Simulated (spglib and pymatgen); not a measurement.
## TbSbPd in P6₃/mmc

```cif
data_Pd2Sb2Tb2
_chemical_formula_sum 'Tb2 Sb2 Pd2'
_space_group_name_H-M_alt 'P63/mmc'
_space_group_IT_number 194
_space_group_name_Hall '-P 6c 2c'
_cell_length_a 4.58148
_cell_length_b 4.58148
_cell_length_c 7.64587
_cell_angle_alpha 90.000
_cell_angle_beta 90.000
_cell_angle_gamma 120.000
loop_
_atom_site_label
_atom_site_type_symbol
_atom_site_symmetry_multiplicity
_atom_site_Wyckoff_symbol
_atom_site_fract_x
_atom_site_fract_y
_atom_site_fract_z
_atom_site_occupancy
Tb1 Tb 2 a 0.00000 0.00000 0.00000 1
Sb1 Sb 2 c 0.33333 0.66667 0.25000 1
Pd1 Pd 2 d 0.66667 0.33333 0.25000 1
```

Problem. Decompose the zone-centre vibrations into irreducible representations and say which are IR or Raman active.

Solution. Point group 6/mmm, 6 atoms in the primitive cell, 18 modes. Γ = 2B1g + 2E2g + 3A2u + B2u + 3E1u + E2u. Acoustic: A2u + E1u. IR active: 2A2u + 2E1u. Raman active: 2E2g. Silent: 2B1g + B2u + E2u. (Labels as in phonopy's character tables, standard setting.)

Coordinates from mp-1019315 of the Materials Project (computed, not measured). (spglib and pymatgen; tolerance 0.01 Å.)
